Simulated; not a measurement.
dichlorodifluoromethane (CCl₂F₂), singlet, at a GFN2-xTB geometry, with bond 1-2 at 1.8 times its length; B3LYP/STO-3G.

The input:
Input for the program:
```yaml
crystal:
  periodic: [false, false, false]
  atoms:
    - {symbol: F, position_ang: [-0.11404586, -1.86084923, -1.82863031]}
    - {symbol: C, position_ang: [-0.02772612, -0.33888056, 0.01794289]}
    - {symbol: F, position_ang: [-0.10865886, -1.06866927, 1.12722657]}
    - {symbol: Cl, position_ang: [-1.40522901, 0.77404077, -0.06366532]}
    - {symbol: Cl, position_ang: [1.51260667, 0.53837542, -0.00582389]}
basis:
  gaussian:
    orbitals: STO-3G
hamiltonian:
  xc: b3lyp
scf: {lower_state_search: off}
magnetization: {spin_polarized: true}
```

It wrote (shortened):

```
Functional definition: B3LYP
these checks for a lower state are left out or cut short: stability, starts, cluster_reference, orbital_swaps, neighbouring_geometries, increment
407 factors; integrals over basis functions are off by at most 3.3e-5 eV
mean field evaluation 1: about -31132.0948 eV, gradient 3.1e1 eV
mean field evaluation 2: about -30799.5209 eV, gradient 4.7e1 eV
mean field evaluation 4: about -31132.9148 eV, gradient 1.5e1 eV
mean field evaluation 8: about -31132.9150 eV, gradient 1.5e1 eV
mean field evaluation 16: about -31145.4149 eV, gradient 2.7e-4 eV
mean field -31145.41485559 eV, -1144.5728848226 hartree, gradient 6.2e-7 eV, S^2 0.000000; 0 other end points of the search recorded, 0 dependent functions left out
reference -31145.41499845 eV, -1144.5728900726 hartree; 29, 29 occupied and 4, 4 virtual orbitals, 407 factors
Total energy: -31145.41499845 eV, -1144.5728900726 hartree
Checks for a lower state left out: stability, starts, cluster_reference, orbital_swaps, neighbouring_geometries, increment
```
